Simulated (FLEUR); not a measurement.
# MnAs: a ladder in all numerical settings together

Wanted: the cheapest choice of all numerical settings together that holds the magnetic results of MnAs.

Program: FLEUR MaX-R8.1. Level of theory: PBE; all-electron FLAPW, Dirac cores, scalar-relativistic bands. Results are calculated unless marked as measured.

This is a report of a sequence of runs, with most program output left out.

The database entry behind the starting cell differs from later determinations by our own check (0.1 to 0.3 % short, probably kX units), so it need not match the best structure at ambient conditions.

### 1. Starting point

It takes space group P6_3/mmc (No. 194, hexagonal). Conventional cell: a = 3.710 Å, b = 3.710 Å, c = 5.691 Å, α = 90.00°, β = 90.00°, γ = 120.00°. Mn has 6 As at 2.57 Å and 2 Mn at 2.85 Å nearest. Nearest to As lie 6 Mn at 2.57 Å. Farther neighbours are not listed.

Coordinates:

```xyz
4
Lattice="3.7100 0.0000 0.0000 -1.8550 3.2130 0.0000 0.0000 0.0000 5.6910" Properties=species:S:1:pos:R:3 pbc="T T T"
Mn    0.0000    0.0000    0.0000
Mn    0.0000    0.0000    2.8455
As    0.0000    2.1420    1.4227
As    1.8550    1.0710    4.2683
```

### 2. Rung 1 (Kmax 2.34 1/bohr, mesh 4×4×2), start ferro ++

Kmax, the angular cutoffs and the mesh rise along the ladder, not all at every rung.

inpgen writes inp.xml from crystal.txt; cutoffs, mixing, functional, smearing and local orbitals are then set in the file. The k list default-1 (kpts.xml, not shown) is a Γ-centred 4×4×2 mesh; where the ranks do not divide the number of points, some are split in two of half the weight.

The input, inp.xml:

```
<?xml version="1.0" encoding="UTF-8" standalone="no"?>
<fleurInput fleurInputVersion="0.39">
   <comment>
      MnAs
   </comment>
   <calculationSetup>
      <cutoffs Kmax="2.34" Gmax="7.0" GmaxXC="7.0" numbands="0"/>
      <scfLoop itmax="90" minDistance="0.00002" maxIterBroyd="15" imix="Anderson" alpha="0.05" precondParam="0.0" spinf="2.0" sdNocoIR="T"/>
      <coreElectrons ctail="T" frcor="F" kcrel="0" coretail_lmax="0"/>
      <xcFunctional name="pbe" relativisticCorrections="F"/>
      <magnetism jspins="2"/>
      <soc l_soc="F" theta="0.0" phi="0.0" spav="F"/>
      <expertModes spex="0" secvar="F"/>
      <geometryOptimization l_f="F" forcealpha="1.0" forcemix="BFGS" epsdisp="0.00001" epsforce="0.00001"/>
      <ldaU l_linMix="F" mixParam="0.05" spinf="1.0"/>
   </calculationSetup>
   <cell>
      <bzIntegration valenceElectrons="60.0" mode="hist" fermiSmearingEnergy="0.00183747">
         <kPointListSelection listName="default-1"/>
         <xi:include xmlns:xi="http://www.w3.org/2001/XInclude" href="kpts.xml"> </xi:include>
      </bzIntegration>
      <xi:include xmlns:xi="http://www.w3.org/2001/XInclude" href="sym.xml"> </xi:include>
      <bulkLattice scale="1.0">
         <bravaisMatrix>
            <row-1>    7.0108839222282047     0.0000000000188973     0.0000000000000000</row-1>
            <row-2>   -3.5054419611141023     6.0716035796279417     0.0000000000000000</row-2>
            <row-3>    0.0000000000000000     0.0000000000000000    10.7544313750985996</row-3>
         </bravaisMatrix>
      </bulkLattice>
   </cell>
   <atomSpecies>
      <species name="Manganese 3.501" element="Mn" atomicNumber="25">
         <mtSphere radius="2.37" gridPoints="783" logIncrement="0.016"/>
         <atomicCutoffs lmax="6" lnonsphr="4"/>
         <electronConfig flipSpins="F">
            <coreConfig>(1s1/2) (2s1/2) (2p1/2) (2p3/2)</coreConfig>
            <valenceConfig>(3s1/2) (3p1/2) (3p3/2) (4s1/2) (3d3/2) (3d5/2)</valenceConfig>
            <stateOccupation state="(3d3/2)" spinUp="1.2505" spinDown="0.7495"/>
            <stateOccupation state="(3d5/2)" spinUp="3.0" spinDown="0.0"/>
         </electronConfig>
         <energyParameters s="4" p="4" d="3" f="4"/>
         <lo type="SCLO" l="0" n="3" eDeriv="0"/>
         <lo type="SCLO" l="1" n="3" eDeriv="0"/>
      </species>
      <species name="Arsenic (As)" element="As" atomicNumber="33">
         <mtSphere radius="2.37" gridPoints="783" logIncrement="0.016"/>
         <atomicCutoffs lmax="6" lnonsphr="4"/>
         <electronConfig flipSpins="F">
            <coreConfig>(1s1/2) (2s1/2) (2p1/2) (2p3/2) (3s1/2) (3p1/2) (3p3/2)</coreConfig>
            <valenceConfig>(4s1/2) (3d3/2) (3d5/2) (4p1/2) (4p3/2)</valenceConfig>
            <stateOccupation state="(4p1/2)" spinUp="0.500000" spinDown="0.500000"/>
            <stateOccupation state="(4p3/2)" spinUp="1.000000" spinDown="1.000000"/>
         </electronConfig>
         <energyParameters s="4" p="4" d="3" f="4"/>
      </species>
   </atomSpecies>
   <atomGroups>
      <atomGroup species="Manganese 3.501">
         <relPos label="                   1">.0000000000 .0000000000 .0000000000</relPos>
         <relPos label="                   2">.0000000000 .0000000000 1.000/2.000</relPos>
         <force calculate="T" relaxXYZ="TTT"/>
      </atomGroup>
      <atomGroup species="Arsenic (As)">
         <relPos label="                   3">1.000/3.000 -1.000/3.000 1.000/4.000</relPos>
         <relPos label="                   4">-1.000/3.000 1.000/3.000 -1.000/4.000</relPos>
         <force calculate="T" relaxXYZ="TTT"/>
      </atomGroup>
   </atomGroups>
   <output dos="F" band="F" slice="F">
      <bandDOS minEnergy="-.5*Htr" maxEnergy="0.5*Htr" sigma="0.015" storeEVData="T"/>
      <plotting iplot="0" polar="F">
         <plot TwoD="T" vec1="  1.0  0.0  0.0" vec2="  0.0  1.0  0.0" vec3="  0.0  0.0  1.0" zero="  0.0  0.0  0.0" file="plot"/>
      </plotting>
      <moessbauerParams electricFieldGradient="F" isomerShift="F" coreHyperfine="F" valenceHyperfine="F"/>
   </output>
</fleurInput>
```

The input, crystal.txt:

```
MnAs
&input film=F cartesian=F /
3.70999999998  0.00000000001  0.00000000000
-1.85499999999  3.21295424802  0.00000000000
0.00000000000  0.00000000000  5.69100000000
1.8897261246
1.0 1.0 1.0

4
25 0.00000000000  0.00000000000  0.00000000000 : 3.501
25 0.00000000000  0.00000000000  0.50000000000 : 3.501
33 0.33333333333  0.66666666667  0.25000000000
33 0.66666666667  0.33333333333  0.75000000000

&kpt div1=4 div2=4 div3=2 gamma=T /
```

Command:

```bash
$ OMP_NUM_THREADS=1 inpgen -f crystal.txt > inpgen.log  # inp.xml is then edited as shown
$ OMP_NUM_THREADS=1 mpirun -n 4 fleur_MPI > fleur.log
```

Run time: 5.4 s. Hardware: 4 MPI ranks of Arm Neoverse V1, shared host; peak memory 0.18 GiB; 21 s of CPU time.

Spin moment in the muffin-tin sphere by atom:

```csv
atom,spin moment in the muffin-tin sphere (μB)
Mn1,2.86
Mn2,2.86
As3,-0.15
As4,-0.15
```

This step gave:

* free energy: -186094.9456 eV
* program's band gap on this mesh (in a metal only a level spacing): 0.03455 eV
* magnetization: 5.818 μB
* final state: ferromagnetic, with opposed induced moments

After 23 cycles the largest moment stands at 2.86 μB.

### 3. Rung 1 (Kmax 2.34 1/bohr, mesh 4×4×2), start antiferro +-

The second start gives the energy difference between the two end states, the quantity that is followed up the ladder.

Edit inp.xml of step 2 so:

```diff
@@ -44,2 +44,15 @@
       </species>
+      <species name="Manganese -3.501" element="Mn" atomicNumber="25">
+         <mtSphere radius="2.37" gridPoints="783" logIncrement="0.016"/>
+         <atomicCutoffs lmax="6" lnonsphr="4"/>
+         <electronConfig flipSpins="F">
+            <coreConfig>(1s1/2) (2s1/2) (2p1/2) (2p3/2)</coreConfig>
+            <valenceConfig>(3s1/2) (3p1/2) (3p3/2) (4s1/2) (3d3/2) (3d5/2)</valenceConfig>
+            <stateOccupation state="(3d3/2)" spinUp="0.7495" spinDown="1.2505"/>
+            <stateOccupation state="(3d5/2)" spinUp="0.0" spinDown="3.0"/>
+         </electronConfig>
+         <energyParameters s="4" p="4" d="3" f="4"/>
+         <lo type="SCLO" l="0" n="3" eDeriv="0"/>
+         <lo type="SCLO" l="1" n="3" eDeriv="0"/>
+      </species>
       <species name="Arsenic (As)" element="As" atomicNumber="33">
@@ -59,2 +72,5 @@
          <relPos label="                   1">.0000000000 .0000000000 .0000000000</relPos>
+         <force calculate="T" relaxXYZ="TTT"/>
+      </atomGroup>
+      <atomGroup species="Manganese -3.501">
          <relPos label="                   2">.0000000000 .0000000000 1.000/2.000</relPos>
```

Edit crystal.txt of step 2 so:

```diff
@@ -10,3 +10,3 @@
 25 0.00000000000  0.00000000000  0.00000000000 : 3.501
-25 0.00000000000  0.00000000000  0.50000000000 : 3.501
+25 0.00000000000  0.00000000000  0.50000000000 : -3.501
 33 0.33333333333  0.66666666667  0.25000000000
```

Run time: 6.2 s. Hardware: 4 MPI ranks; peak memory 0.22 GiB; 24 s of CPU time.

Spin moment in the muffin-tin sphere by atom:

```csv
atom,spin moment in the muffin-tin sphere (μB)
Mn1,2.98
Mn2,-2.98
As3,0.00
As4,0.00
```

This step gave:

| Quantity | Value |
| --- | --- |
| free energy | -186094.7680 eV |
| program's band gap on this mesh (in a metal only a level spacing) | 1.00e-10 eV |
| magnetization | 0 μB |
| final state | antiferromagnetic |

This start lies +88.8 meV a seeded atom from the first; its largest moment is 2.98 μB.

### 4. Rung 2 (Kmax 2.88 1/bohr, mesh 6×6×6), start ferro ++

The k list default-1 (kpts.xml, not shown) is a Γ-centred 6×6×6 mesh.

Edit inp.xml of step 3 so:

```diff
@@ -6,3 +6,3 @@
    <calculationSetup>
-      <cutoffs Kmax="2.34" Gmax="7.0" GmaxXC="7.0" numbands="0"/>
+      <cutoffs Kmax="2.88" Gmax="8.6" GmaxXC="8.6" numbands="0"/>
       <scfLoop itmax="90" minDistance="0.00002" maxIterBroyd="15" imix="Anderson" alpha="0.05" precondParam="0.0" spinf="2.0" sdNocoIR="T"/>
@@ -33,3 +33,3 @@
          <mtSphere radius="2.37" gridPoints="783" logIncrement="0.016"/>
-         <atomicCutoffs lmax="6" lnonsphr="4"/>
+         <atomicCutoffs lmax="6" lnonsphr="6"/>
          <electronConfig flipSpins="F">
@@ -44,18 +44,5 @@
       </species>
-      <species name="Manganese -3.501" element="Mn" atomicNumber="25">
-         <mtSphere radius="2.37" gridPoints="783" logIncrement="0.016"/>
-         <atomicCutoffs lmax="6" lnonsphr="4"/>
-         <electronConfig flipSpins="F">
-            <coreConfig>(1s1/2) (2s1/2) (2p1/2) (2p3/2)</coreConfig>
-            <valenceConfig>(3s1/2) (3p1/2) (3p3/2) (4s1/2) (3d3/2) (3d5/2)</valenceConfig>
-            <stateOccupation state="(3d3/2)" spinUp="0.7495" spinDown="1.2505"/>
-            <stateOccupation state="(3d5/2)" spinUp="0.0" spinDown="3.0"/>
-         </electronConfig>
-         <energyParameters s="4" p="4" d="3" f="4"/>
-         <lo type="SCLO" l="0" n="3" eDeriv="0"/>
-         <lo type="SCLO" l="1" n="3" eDeriv="0"/>
-      </species>
       <species name="Arsenic (As)" element="As" atomicNumber="33">
          <mtSphere radius="2.37" gridPoints="783" logIncrement="0.016"/>
-         <atomicCutoffs lmax="6" lnonsphr="4"/>
+         <atomicCutoffs lmax="6" lnonsphr="6"/>
          <electronConfig flipSpins="F">
@@ -72,5 +59,2 @@
          <relPos label="                   1">.0000000000 .0000000000 .0000000000</relPos>
-         <force calculate="T" relaxXYZ="TTT"/>
-      </atomGroup>
-      <atomGroup species="Manganese -3.501">
          <relPos label="                   2">.0000000000 .0000000000 1.000/2.000</relPos>
```

Edit crystal.txt of step 3 so:

```diff
@@ -10,3 +10,3 @@
 25 0.00000000000  0.00000000000  0.00000000000 : 3.501
-25 0.00000000000  0.00000000000  0.50000000000 : -3.501
+25 0.00000000000  0.00000000000  0.50000000000 : 3.501
 33 0.33333333333  0.66666666667  0.25000000000
@@ -14,2 +14,2 @@
 
-&kpt div1=4 div2=4 div3=2 gamma=T /
+&kpt div1=6 div2=6 div3=6 gamma=T /
```

Run time: 11 s. Hardware: 4 MPI ranks; peak memory 0.19 GiB.

This step gave:

| Item | Value |
| --- | --- |
| free energy | -186109.9836 eV |
| program's band gap on this mesh (in a metal only a level spacing) | 0.02169 eV |
| magnetization | 6.649 μB |
| final state | ferromagnetic, with opposed induced moments |
| largest moment | 3.371 μB |

The largest moment moves by +0.51 μB from rung 1, at 2.0 times its CPU time.

### 5. Rung 2 (Kmax 2.88 1/bohr, mesh 6×6×6), start antiferro +-

Edit inp.xml of step 4 so:

```diff
@@ -44,2 +44,15 @@
       </species>
+      <species name="Manganese -3.501" element="Mn" atomicNumber="25">
+         <mtSphere radius="2.37" gridPoints="783" logIncrement="0.016"/>
+         <atomicCutoffs lmax="6" lnonsphr="6"/>
+         <electronConfig flipSpins="F">
+            <coreConfig>(1s1/2) (2s1/2) (2p1/2) (2p3/2)</coreConfig>
+            <valenceConfig>(3s1/2) (3p1/2) (3p3/2) (4s1/2) (3d3/2) (3d5/2)</valenceConfig>
+            <stateOccupation state="(3d3/2)" spinUp="0.7495" spinDown="1.2505"/>
+            <stateOccupation state="(3d5/2)" spinUp="0.0" spinDown="3.0"/>
+         </electronConfig>
+         <energyParameters s="4" p="4" d="3" f="4"/>
+         <lo type="SCLO" l="0" n="3" eDeriv="0"/>
+         <lo type="SCLO" l="1" n="3" eDeriv="0"/>
+      </species>
       <species name="Arsenic (As)" element="As" atomicNumber="33">
@@ -59,2 +72,5 @@
          <relPos label="                   1">.0000000000 .0000000000 .0000000000</relPos>
+         <force calculate="T" relaxXYZ="TTT"/>
+      </atomGroup>
+      <atomGroup species="Manganese -3.501">
          <relPos label="                   2">.0000000000 .0000000000 1.000/2.000</relPos>
```

Edit crystal.txt of step 4 so:

```diff
@@ -10,3 +10,3 @@
 25 0.00000000000  0.00000000000  0.00000000000 : 3.501
-25 0.00000000000  0.00000000000  0.50000000000 : 3.501
+25 0.00000000000  0.00000000000  0.50000000000 : -3.501
 33 0.33333333333  0.66666666667  0.25000000000
```

The job ended after 14 s (4 MPI ranks; peak memory 0.21 GiB; 56 s of CPU time).

This step gave:

```yaml
free_energy: -186109.7914 eV
program_s_band_gap_on_this_mesh_in_a_metal_only_a_level_spacing: 2.00e-10 eV
magnetization: 0 μB
final_state: antiferromagnetic
largest_moment: 3.162 μB
```

This start lies +96.1 meV a seeded atom from the first, a change of +7.3 meV since rung 1; its largest moment is 3.16 μB.

### 6. Rung 3 (Kmax 3.6 1/bohr, mesh 8×8×8), start ferro ++

The k list default-1 (kpts.xml, not shown) is a Γ-centred 8×8×8 mesh.

Edit inp.xml of step 5 so:

```diff
@@ -6,3 +6,3 @@
    <calculationSetup>
-      <cutoffs Kmax="2.88" Gmax="8.6" GmaxXC="8.6" numbands="0"/>
+      <cutoffs Kmax="3.6" Gmax="10.8" GmaxXC="10.8" numbands="0"/>
       <scfLoop itmax="90" minDistance="0.00002" maxIterBroyd="15" imix="Anderson" alpha="0.05" precondParam="0.0" spinf="2.0" sdNocoIR="T"/>
@@ -33,3 +33,3 @@
          <mtSphere radius="2.37" gridPoints="783" logIncrement="0.016"/>
-         <atomicCutoffs lmax="6" lnonsphr="6"/>
+         <atomicCutoffs lmax="8" lnonsphr="6"/>
          <electronConfig flipSpins="F">
@@ -44,18 +44,5 @@
       </species>
-      <species name="Manganese -3.501" element="Mn" atomicNumber="25">
-         <mtSphere radius="2.37" gridPoints="783" logIncrement="0.016"/>
-         <atomicCutoffs lmax="6" lnonsphr="6"/>
-         <electronConfig flipSpins="F">
-            <coreConfig>(1s1/2) (2s1/2) (2p1/2) (2p3/2)</coreConfig>
-            <valenceConfig>(3s1/2) (3p1/2) (3p3/2) (4s1/2) (3d3/2) (3d5/2)</valenceConfig>
-            <stateOccupation state="(3d3/2)" spinUp="0.7495" spinDown="1.2505"/>
-            <stateOccupation state="(3d5/2)" spinUp="0.0" spinDown="3.0"/>
-         </electronConfig>
-         <energyParameters s="4" p="4" d="3" f="4"/>
-         <lo type="SCLO" l="0" n="3" eDeriv="0"/>
-         <lo type="SCLO" l="1" n="3" eDeriv="0"/>
-      </species>
       <species name="Arsenic (As)" element="As" atomicNumber="33">
          <mtSphere radius="2.37" gridPoints="783" logIncrement="0.016"/>
-         <atomicCutoffs lmax="6" lnonsphr="6"/>
+         <atomicCutoffs lmax="8" lnonsphr="6"/>
          <electronConfig flipSpins="F">
@@ -72,5 +59,2 @@
          <relPos label="                   1">.0000000000 .0000000000 .0000000000</relPos>
-         <force calculate="T" relaxXYZ="TTT"/>
-      </atomGroup>
-      <atomGroup species="Manganese -3.501">
          <relPos label="                   2">.0000000000 .0000000000 1.000/2.000</relPos>
```

Edit crystal.txt of step 5 so:

```diff
@@ -10,3 +10,3 @@
 25 0.00000000000  0.00000000000  0.00000000000 : 3.501
-25 0.00000000000  0.00000000000  0.50000000000 : -3.501
+25 0.00000000000  0.00000000000  0.50000000000 : 3.501
 33 0.33333333333  0.66666666667  0.25000000000
@@ -14,2 +14,2 @@
 
-&kpt div1=6 div2=6 div3=6 gamma=T /
+&kpt div1=8 div2=8 div3=8 gamma=T /
```

It took 38 s on 4 MPI ranks; peak memory 0.24 GiB; 2.5 min of CPU time.

This step gave:

* free energy: -186112.2554 eV
* program's band gap on this mesh (in a metal only a level spacing): 0 eV
* magnetization: 6.488 μB
* final state: ferromagnetic, with opposed induced moments
* largest moment: 3.326 μB

The largest moment moves by -0.04 μB from rung 2, at 3.5 times its CPU time.

### 7. Rung 3 (Kmax 3.6 1/bohr, mesh 8×8×8), start antiferro +-

Edit inp.xml of step 6 so:

```diff
@@ -44,2 +44,15 @@
       </species>
+      <species name="Manganese -3.501" element="Mn" atomicNumber="25">
+         <mtSphere radius="2.37" gridPoints="783" logIncrement="0.016"/>
+         <atomicCutoffs lmax="8" lnonsphr="6"/>
+         <electronConfig flipSpins="F">
+            <coreConfig>(1s1/2) (2s1/2) (2p1/2) (2p3/2)</coreConfig>
+            <valenceConfig>(3s1/2) (3p1/2) (3p3/2) (4s1/2) (3d3/2) (3d5/2)</valenceConfig>
+            <stateOccupation state="(3d3/2)" spinUp="0.7495" spinDown="1.2505"/>
+            <stateOccupation state="(3d5/2)" spinUp="0.0" spinDown="3.0"/>
+         </electronConfig>
+         <energyParameters s="4" p="4" d="3" f="4"/>
+         <lo type="SCLO" l="0" n="3" eDeriv="0"/>
+         <lo type="SCLO" l="1" n="3" eDeriv="0"/>
+      </species>
       <species name="Arsenic (As)" element="As" atomicNumber="33">
@@ -59,2 +72,5 @@
          <relPos label="                   1">.0000000000 .0000000000 .0000000000</relPos>
+         <force calculate="T" relaxXYZ="TTT"/>
+      </atomGroup>
+      <atomGroup species="Manganese -3.501">
          <relPos label="                   2">.0000000000 .0000000000 1.000/2.000</relPos>
```

Edit crystal.txt of step 6 so:

```diff
@@ -10,3 +10,3 @@
 25 0.00000000000  0.00000000000  0.00000000000 : 3.501
-25 0.00000000000  0.00000000000  0.50000000000 : 3.501
+25 0.00000000000  0.00000000000  0.50000000000 : -3.501
 33 0.33333333333  0.66666666667  0.25000000000
```

The job ended after 56 s (4 MPI ranks; peak memory 0.28 GiB).

Numbers from this step:

```yaml
free_energy: -186112.0275 eV
program_s_band_gap_on_this_mesh_in_a_metal_only_a_level_spacing: 0.002268 eV
magnetization: 0 μB
final_state: antiferromagnetic
largest_moment: 3.169 μB
```

This start lies +113.9 meV a seeded atom from the first, a change of +17.8 meV since rung 2; its largest moment is 3.17 μB.

(Continued in part 2 of 2.)

[Logs and program files are shortened in this print: banners, set-up blocks, solver, clock and traceback lines can be left out without a mark of their own.]

[Logs are printed without paths, hosts, clocks, repeated set-up lines and the standing remarks that a program may print on its own settings, such as how far it seeks lower states.]

[Hosts, paths, dates, database ids (printed as entryN), source tags and the programs' standing remarks are cut or masked in the printed files.]

[Where a cell is said to come from a database of computed structures, the database is the Materials Project.]
